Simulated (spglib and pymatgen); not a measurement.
# Zr6FeTe2 structure problem

Given:

```
Zr6FeTe2
1.0
    7.81437     0.00000     0.00000
   -3.90719     6.76744     0.00000
    0.00000     0.00000     3.62729
Zr Fe Te
6 1 2
Direct
  0.75835   0.75835   0.50000
  0.00000   0.24165   0.50000
  0.24165   0.00000   0.50000
  0.00000   0.59623   0.00000
  0.59623   0.00000   0.00000
  0.40377   0.40377   0.00000
  0.00000   0.00000   0.00000
  0.66667   0.33333   0.50000
  0.33333   0.66667   0.50000
```

### Question
Find the space group, the conventional cell and the occupied Wyckoff positions.

### Answer
Hexagonal, point group -6m2, Pearson symbol hP9; the primitive cell holds 9 atoms. Sites, in one of the equivalent choices of origin:

Space group P-62m (No. 189); a = 7.814 Å, b = 7.814 Å, c = 3.627 Å, α = 90.00°, β = 90.00°, γ = 120.00°

```
atom  site  symmetry       x       y       z
----  ----  --------  ------  ------  ------
Zr      3g       m2m  0.7583  0.7583  0.5000
Zr      3f       m2m  0.0000  0.5962  0.0000
Fe      1a      -62m  0.0000  0.0000  0.0000
Te      2d      -6..  0.3333  0.6667  0.5000
```

The structure is the DFT-relaxed one (GGA, GGA+U or r2SCAN) of Materials Project entry mp-9381. By spglib and pymatgen, symprec 0.01 Å.
